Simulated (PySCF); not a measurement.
```xyz
11

N     -0.9205     0.8353     0.1849
C     -0.7758    -0.5853    -0.2257
N      0.5447    -0.9426    -0.6800
C      1.5639    -0.3979    -0.1478
O      1.6099     0.5579     0.7910
H     -0.9291     1.4320    -0.6373
H     -1.8021     0.9756     0.6674
H     -1.4857    -0.8474    -1.0183
H     -1.0281    -1.1947     0.6521
H      2.5589    -0.7138    -0.4600
H      0.6640     0.8809     0.8736
```

Charge 0, multiplicity 1.

Problem. Give the Mulliken and meta-Löwdin atomic charges from r2SCAN-D4/def2-TZVP run with PySCF.

Solution. 
| atom | Mulliken (e) | meta-Löwdin (e) |
|---|---|---|
| N1 | -0.56 | -0.49 |
| C2 | 0.01 | -0.02 |
| N3 | -0.33 | -0.36 |
| C4 | 0.14 | 0.22 |
| O5 | -0.40 | -0.48 |
| H6 | 0.24 | 0.23 |
| H7 | 0.23 | 0.23 |
| H8 | 0.11 | 0.11 |
| H9 | 0.11 | 0.12 |
| H10 | 0.11 | 0.12 |
| H11 | 0.35 | 0.32 |
